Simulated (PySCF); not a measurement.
Gas-phase reaction: 2 BI3 + 3 F2 = 3 I2 + 2 BF3

Computed with PySCF and rigid-rotor harmonic-oscillator thermochemistry at 1 bar. † marks an energy on the PBE0/def2-TZVP geometry and frequencies; other levels use their own. All species are closed-shell singlets. I: scalar-relativistic def2 core potential, no spin-orbit coupling. The harmonic model lacks anharmonicity and excited electronic states, which grow with temperature; levels with a mode under 35 cm⁻¹ are left out. Soft modes under 120 cm⁻¹ make the harmonic entropy rough for BI3.

| level | ΔE electronic, kJ | ΔH°(298 K), kJ | ΔS°(298 K), J/K | ΔG°(800 K), kJ |
|---|---|---|---|---|
| PBE/def2-SVP | -2022 | -2003 | -15 | -1986 |
| PBE0/def2-QZVP† | -2127 | -2109 | -15 | -2091 |
| PBE0/def2-SVP† | -2112 | -2094 | -15 | -2077 |
| ωB97M-V/def2-TZVP† | -2132 | -2114 | -15 | -2097 |
| ωB97X-V/def2-TZVP† | -2107 | -2089 | -15 | -2072 |
ΔH° is lowest at ωB97M-V/def2-TZVP† and highest at PBE/def2-SVP. No reference value is set beside these.
